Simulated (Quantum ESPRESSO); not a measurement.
# The states of the two spins in VOs

Aim: the densities of states of VOs in the lowest state of several starts.

Program: Quantum ESPRESSO 7.5. Level of theory: PBE; plane waves with GBRV 1.5 PBE potentials, no spin-orbit coupling. Results are calculated unless marked as measured.

### Step 1. The structure

Symmetry: Pm-3m, No. 221, cubic system. The conventional cell has a = 3.017 Å, b = 3.017 Å, c = 3.017 Å, α = 90.00°, β = 90.00°, γ = 90.00°. Nearest to V lie 8 Os at 2.61 Å. Nearest to Os lie 8 V at 2.61 Å. Farther neighbours are not listed.

As a file:

```cif
data_structure
_symmetry_space_group_name_H-M 'Pm-3m'
_symmetry_Int_Tables_number 221
_cell_length_a 3.0166
_cell_length_b 3.0166
_cell_length_c 3.0166
_cell_angle_alpha 90.000
_cell_angle_beta 90.000
_cell_angle_gamma 90.000
_cell_volume 27.45
loop_
_atom_site_label
_atom_site_type_symbol
_atom_site_symmetry_multiplicity
_atom_site_Wyckoff_symbol
_atom_site_fract_x
_atom_site_fract_y
_atom_site_fract_z
_atom_site_occupancy
V1 V 1 a 0.00000 0.00000 0.00000 1
Os1 Os 1 b 0.50000 0.50000 0.50000 1
```

The cell comes from Materials Project 2023-11-01, a database of computed structures, and need not be the stable phase.

### Step 2. Ground-state run

This state came out lowest in a comparison of starts that is told elsewhere.

Input file pw.in:

```
&CONTROL
  calculation = 'scf'
  prefix = 'pwscf'
  outdir = './tmp'
  pseudo_dir = './pseudo'
  disk_io = 'low'
  tprnfor = .true.
  tstress = .true.
/
&SYSTEM
  ibrav = 0
  celldm(1) = 8
  nat = 2
  ntyp = 2
  ecutwfc = 40
  ecutrho = 280
  nbnd = 25
  occupations = 'smearing'
  smearing = 'fd'
  degauss = 0.00999582
/
&ELECTRONS
  conv_thr = 4d-09
  electron_maxstep = 150
  mixing_beta = 0.3
/
ATOMIC_SPECIES
V      50.9415 v_pbe_v1.4.uspp.F.UPF
Os    190.2300 os_pbe_v1.2.uspp.F.UPF
CELL_PARAMETERS alat
   0.7125622399849    0.0000000000000    0.0000000000000
   0.0000000000000    0.7125622399849    0.0000000000000
   0.0000000000000    0.0000000000000    0.7125622399849
ATOMIC_POSITIONS crystal
V       0.0000000000    0.0000000000    0.0000000000
Os      0.5000000000    0.5000000000    0.5000000000
K_POINTS automatic
10 10 10 0 0 0
```

On the command line:

```bash
OMP_NUM_THREADS=1 mpirun -n 2 pw.x -nk 2 -in pw.in > pw.out
```

The program printed:

```text
Program PWSCF v.7.5 starts

     Message from routine setup:
     using ibrav=0 with symmetry is DISCOURAGED, use correct ibrav instead

     K-points division:     npool     =       2
     Subspace diagonalization in iterative solution of the eigenvalue problem:

     bravais-lattice index     =            0
     lattice parameter (alat)  =       8.0000  a.u.
     unit-cell volume          =     185.2415 (a.u.)^3
     number of atoms/cell      =            2
     number of atomic types    =            2
     number of electrons       =        29.00
     number of Kohn-Sham states=           25
     kinetic-energy cutoff     =      40.0000  Ry
     charge density cutoff     =     280.0000  Ry
     scf convergence threshold =      4.0E-09
     mixing beta               =       0.3000
     number of iterations used =            8  plain     mixing
     Exchange-correlation= SLA  PW   PBE  PBE
                           (   1   4   3   4   0   0   0)

     celldm(1)=   8.000000  celldm(2)=   0.000000  celldm(3)=   0.000000
     celldm(4)=   0.000000  celldm(5)=   0.000000  celldm(6)=   0.000000

     crystal axes: (cart. coord. in units of alat)
               a(1) = (   0.712562   0.000000   0.000000 )
               a(2) = (   0.000000   0.712562   0.000000 )
               a(3) = (   0.000000   0.000000   0.712562 )

     reciprocal axes: (cart. coord. in units 2 pi/alat)
               b(1) = (  1.403386  0.000000  0.000000 )
               b(2) = (  0.000000  1.403386  0.000000 )
               b(3) = (  0.000000  0.000000  1.403386 )

     PseudoPot. # 1 for V  read from file:
     v_pbe_v1.4.uspp.F.UPF
     Pseudo is Ultrasoft + core correction, Zval = 13.0

     PseudoPot. # 2 for Os read from file:
     os_pbe_v1.2.uspp.F.UPF
     Pseudo is Ultrasoft + core correction, Zval = 16.0

     atomic species   valence    mass     pseudopotential
     V                13.00    50.94150     V ( 1.00)
     Os               16.00   190.23000     Os( 1.00)

     48 Sym. Ops., with inversion, found

   Cartesian axes

     site n.     atom                  positions (alat units)
         1        V      tau(   1) = (   0.0000000   0.0000000   0.0000000  )
         2        Os     tau(   2) = (   0.3562811   0.3562811   0.3562811  )

     number of k points=    56  Fermi-Dirac smearing, width (Ry)=  0.0100
                       cart. coord. in units 2pi/alat
        k(    1) = (   0.0000000   0.0000000   0.0000000), wk =   0.0020000
        k(    2) = (   0.0000000   0.0000000   0.1403386), wk =   0.0120000
        k(    3) = (   0.0000000   0.0000000   0.2806772), wk =   0.0120000
        k(    4) = (   0.0000000   0.0000000   0.4210159), wk =   0.0120000
        k(    5) = (   0.0000000   0.0000000   0.5613545), wk =   0.0120000
        [... 51 further k-points ...]

     Dense  grid:    14771 G-vectors     FFT dimensions: (  32,  32,  32)

     Smooth grid:     6355 G-vectors     FFT dimensions: (  24,  24,  24)

     Check: negative core charge=   -0.000002

     Initial potential from superposition of free atoms

     starting charge      28.4987, renormalised to      29.0000

     negative rho (up, down):  1.194E-01 0.000E+00
     Starting wfcs are   23 randomized atomic wfcs +    2 random wfcs

     Self-consistent Calculation

     iteration #  1     ecut=    40.00 Ry     beta= 0.30
     Davidson diagonalization with overlap
     ethr =  1.00E-02,  avg # of iterations =  3.9

     negative rho (up, down):  1.193E-01 0.000E+00

     total energy              =    -343.60689458 Ry
     estimated scf accuracy    <       0.53003418 Ry

     iteration #  2     ecut=    40.00 Ry     beta= 0.30
     Davidson diagonalization with overlap
     ethr =  1.83E-03,  avg # of iterations =  1.9

     negative rho (up, down):  1.217E-01 0.000E+00

     total energy              =    -343.59730034 Ry
     estimated scf accuracy    <       0.76907545 Ry

     [... further iterations left out ...]

     iteration #  9     ecut=    40.00 Ry     beta= 0.30
     Davidson diagonalization with overlap
     ethr =  1.19E-09,  avg # of iterations =  2.3

     negative rho (up, down):  1.214E-01 0.000E+00

     total energy              =    -343.69384312 Ry
     estimated scf accuracy    <       0.00000024 Ry

     iteration # 10     ecut=    40.00 Ry     beta= 0.30
     Davidson diagonalization with overlap
     ethr =  8.22E-10,  avg # of iterations =  1.0

     negative rho (up, down):  1.214E-01 0.000E+00

     End of self-consistent calculation

     [... lines left out ...]
     the Fermi energy is    22.1352 ev

!    total energy              =    -343.69384317 Ry
     estimated scf accuracy    <          2.3E-10 Ry
     smearing contrib. (-TS)   =      -0.01107738 Ry
     internal energy E=F+TS    =    -343.68276580 Ry

     The total energy is F=E-TS. E is the sum of the following terms:
     one-electron contribution =     -67.80773972 Ry
     hartree contribution      =      51.28645559 Ry
     xc contribution           =     -57.10493328 Ry
     ewald contribution        =    -270.05654838 Ry

     convergence has been achieved in  10 iterations

     negative rho (up, down):  1.214E-01 0.000E+00

     Forces acting on atoms (cartesian axes, Ry/au):

     atom    1 type  1   force =     0.00000000    0.00000000    0.00000000
     atom    2 type  2   force =     0.00000000    0.00000000    0.00000000

     Total force =     0.000000     Total SCF correction =     0.000000

     Computing stress (Cartesian axis) and pressure

     negative rho (up, down):  1.214E-01 0.000E+00
          total   stress  (Ry/bohr**3)                   (kbar)     P=        9.54
   0.00006483   0.00000000   0.00000000            9.54        0.00        0.00
   0.00000000   0.00006483   0.00000000            0.00        9.54        0.00
   0.00000000   0.00000000   0.00006483            0.00        0.00        9.54

=------------------------------------------------------------------------------=
   JOB DONE.
=------------------------------------------------------------------------------=
```

Run time: 12 s. Hardware: 2 MPI ranks of Arm Neoverse V1, shared host; peak memory 0.28 GiB; 24 s of CPU time.

Numbers from this step:

| Item | Value |
| --- | --- |
| smearing term TS | 0.1507 eV |
| pressure | 0.9537 GPa |
| final state | non-magnetic (no spin polarisation) |

### Step 3. Projected density of states

Input file projwfc.in:

```
&PROJWFC
  prefix = 'pwscf'
  outdir = './tmp'
  filpdos = 'pdos'
  ngauss = 0
  degauss = 0.01
  DeltaE = 0.05
  Emin = 13.14
  Emax = 27.14
/
```

On the command line:

```bash
OMP_NUM_THREADS=1 mpirun -n 2 projwfc.x -nk 2 -in projwfc.in > projwfc.out
```

The program printed:

```text
[banner, memory and clock lines left out]
Program PROJWFC v.7.5 starts

     [... lines left out ...]
     IMPORTANT: XC functional enforced from input :
     Exchange-correlation= PBE
                           (   1   4   3   4   0   0   0)
     Any further DFT definition will be discarded
     Please, verify this is what you really want

     G-vector sticks info

     Check: negative core charge=   -0.000002

     negative rho (up, down):  1.214E-01 0.000E+00

     Gaussian broadening (read from input): ngauss,degauss=   0    0.010000

     Calling projwave ....

  Problem Sizes
  natomwfc =           23
  nbnd     =           25
  nkstot   =           56
  npwx     =          840
  nkb      =           50

     Atomic states used for projection
     (read from pseudopotential files):

     state #   1: atom   1 (V  ), wfc  1 (l=0 m= 1)
     state #   2: atom   1 (V  ), wfc  2 (l=1 m= 1)
     state #   3: atom   1 (V  ), wfc  2 (l=1 m= 2)
     state #   4: atom   1 (V  ), wfc  2 (l=1 m= 3)
     state #   5: atom   1 (V  ), wfc  3 (l=0 m= 1)
     state #   6: atom   1 (V  ), wfc  4 (l=2 m= 1)
     state #   7: atom   1 (V  ), wfc  4 (l=2 m= 2)
     state #   8: atom   1 (V  ), wfc  4 (l=2 m= 3)
     state #   9: atom   1 (V  ), wfc  4 (l=2 m= 4)
     state #  10: atom   1 (V  ), wfc  4 (l=2 m= 5)
     state #  11: atom   2 (Os ), wfc  1 (l=0 m= 1)
     state #  12: atom   2 (Os ), wfc  2 (l=1 m= 1)
     state #  13: atom   2 (Os ), wfc  2 (l=1 m= 2)
     state #  14: atom   2 (Os ), wfc  2 (l=1 m= 3)
     state #  15: atom   2 (Os ), wfc  3 (l=2 m= 1)
     state #  16: atom   2 (Os ), wfc  3 (l=2 m= 2)
     state #  17: atom   2 (Os ), wfc  3 (l=2 m= 3)
     state #  18: atom   2 (Os ), wfc  3 (l=2 m= 4)
     state #  19: atom   2 (Os ), wfc  3 (l=2 m= 5)
     state #  20: atom   2 (Os ), wfc  4 (l=0 m= 1)
     state #  21: atom   2 (Os ), wfc  5 (l=1 m= 1)
     state #  22: atom   2 (Os ), wfc  5 (l=1 m= 2)
     state #  23: atom   2 (Os ), wfc  5 (l=1 m= 3)

 [... projections of the bands left out ...]

Lowdin Charges:

     Atom #   1: total charge =  12.0253, s =  2.3098,
     Atom #   1: total charge =  12.0253, p =  5.9755, pz=  1.9918, px=  1.9918, py=  1.9918,
     Atom #   1: total charge =  12.0253, d =  3.7401, dz2=  0.6138, dxz=  0.8375, dyz=  0.8375, dx2-y2=  0.6138, dxy=  0.8375,
     Atom #   2: total charge =  16.9076, s =  2.6341,
     Atom #   2: total charge =  16.9076, p =  7.6028, pz=  2.5343, px=  2.5343, py=  2.5343,
     Atom #   2: total charge =  16.9076, d =  6.6707, dz2=  1.1082, dxz=  1.4847, dyz=  1.4847, dx2-y2=  1.1082, dxy=  1.4847,
     Spilling Parameter:   0.0023
```

Elapsed: 1.6 s, on 2 MPI ranks; peak memory 0.1 GiB; 3.2 s of CPU time.

The density of states has structure finer than the step of the table below, so its rows give means over 0.5 eV, whole bins alone (the curve runs from -9.00 to 5.05 eV). Peaks (eV: height): total -5.05: 2.88, -4.30: 2.93, -3.90: 3.33, -2.40: 3.42, 1.10: 5.22, 1.55: 4.54, 2.30: 2.48; V1 d -2.35: 1.21, 1.10: 2.84, 1.55: 3.34, 2.30: 1.53; Os2 d -5.05: 1.7, -4.30: 1.9, -3.95: 2.18, -2.50: 1.8, 1.05: 2.32, 2.30: 0.688.

Gaussian broadening of 0.136 eV on the SCF mesh. Density of states against energy, zero at the Fermi level; means over each step; values in states/eV/cell:

| energy (eV) | total | V1 d | Os2 d |
| --- | --- | --- | --- |
| -8.5 | 0.148 | 6.6e-4 | 0.00194 |
| -8.0 | 0.137 | 0.00174 | 0.00314 |
| -7.5 | 0.292 | 0.00539 | 0.0166 |
| -7.0 | 0.353 | 0.0176 | 0.0354 |
| -6.5 | 0.734 | 0.0829 | 0.172 |
| -6.0 | 1.48 | 0.320 | 0.627 |
| -5.5 | 1.62 | 0.339 | 0.939 |
| -5.0 | 2.43 | 0.548 | 1.45 |
| -4.5 | 2.08 | 0.417 | 1.34 |
| -4.0 | 2.79 | 0.668 | 1.85 |
| -3.5 | 2.37 | 0.703 | 1.51 |
| -3.0 | 2.65 | 0.705 | 1.62 |
| -2.5 | 3.08 | 0.986 | 1.69 |
| -2.0 | 1.87 | 0.684 | 0.734 |
| -1.5 | 1.35 | 0.358 | 0.669 |
| -1.0 | 0.563 | 0.201 | 0.224 |
| -0.5 | 0.750 | 0.495 | 0.142 |
| 0.0 | 2.59 | 1.91 | 0.535 |
| 0.5 | 3.52 | 2.33 | 1.08 |
| 1.0 | 4.67 | 2.68 | 1.89 |
| 1.5 | 3.85 | 2.64 | 1.01 |
| 2.0 | 1.65 | 0.965 | 0.503 |
| 2.5 | 1.54 | 0.917 | 0.457 |
| 3.0 | 0.792 | 0.398 | 0.228 |
| 3.5 | 0.776 | 0.295 | 0.189 |
| 4.0 | 0.456 | 0.148 | 0.102 |
| 4.5 | 0.628 | 0.179 | 0.127 |

### Step 4. Summary of results

* state: non-magnetic (no spin polarisation)

What this shows: Distinct peaks of the density of states (total) stand at -4.30, -3.90, -2.40, 1.10 and 1.55 eV; the one at 1.10 eV is strongest. These are Kohn–Sham states without spin–orbit coupling, on the mesh of the self-consistent run. Energies are free energies at an electronic temperature of 1580 K, which lowers moments and differences where the moments are itinerant.

[Logs and program files are shortened in this print: banners, set-up blocks, solver, clock and traceback lines can be left out without a mark of their own.]

[Logs are printed without paths, hosts, clocks, repeated set-up lines and the standing remarks that a program may print on its own settings, such as how far it seeks lower states.]

[Hosts, paths, dates, database ids (printed as entryN), source tags and the programs' standing remarks are cut or masked in the printed files.]

[Where a cell is said to come from a database of computed structures, the database is the Materials Project.]
